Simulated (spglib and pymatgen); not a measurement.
Simulated powder pattern, Cu Kα1, λ = 1.54056 Å (kinematic, ideal powder, no thermal factors, no anomalous dispersion; the 14 strongest lines at most, above 1 %, up to 2θ = 90°):

```json
[
 {"2θ (°)": "21.22", "I/Imax (%)": "34"},
 {"2θ (°)": "24.29", "I/Imax (%)": "82"},
 {"2θ (°)": "24.73", "I/Imax (%)": "100"},
 {"2θ (°)": "25.59", "I/Imax (%)": "21"},
 {"2θ (°)": "25.78", "I/Imax (%)": "89"},
 {"2θ (°)": "26.96", "I/Imax (%)": "22"},
 {"2θ (°)": "27.34", "I/Imax (%)": "79"},
 {"2θ (°)": "29.21", "I/Imax (%)": "36"},
 {"2θ (°)": "30.23", "I/Imax (%)": "55"},
 {"2θ (°)": "32.43", "I/Imax (%)": "37"},
 {"2θ (°)": "43.22", "I/Imax (%)": "33"},
 {"2θ (°)": "47.89", "I/Imax (%)": "34"},
 {"2θ (°)": "50.20", "I/Imax (%)": "22"},
 {"2θ (°)": "50.43", "I/Imax (%)": "28"}
]
```

Question: Which structure gives this pattern?
A) La7CoI12, R3, hexagonal axes (No. 146), a = b = 16.2761 Å, c = 11.0731 Å, α = β = 90.00°, γ = 120.00°
B) Cs3LaI6, P4₂/m (No. 84), a = b = 10.7261 Å, c = 8.8466 Å, α = β = γ = 90.00°
C) Cs2CoI4, Pnma (No. 62), a = 11.1311 Å, b = 8.3657 Å, c = 14.6450 Å, α = β = γ = 90.00°
D) CsSnI3, Pnma (No. 62), a = 10.5977 Å, b = 4.7828 Å, c = 17.9646 Å, α = β = γ = 90.00°

Answer: C, Cs2CoI4, Pnma (No. 62), a = 11.1311 Å, b = 8.3657 Å, c = 14.6450 Å, α = β = γ = 90.00°

Other candidates: CsSnI3, DFT-relaxed, Materials Project mp-27381; Cs3LaI6, DFT-relaxed, Materials Project mp-1188821; La7CoI12, DFT-relaxed, Materials Project mp-1223204.

Coordinates from mp-1192894 of the Materials Project (computed, not measured). By spglib and pymatgen, symprec 0.01 Å.
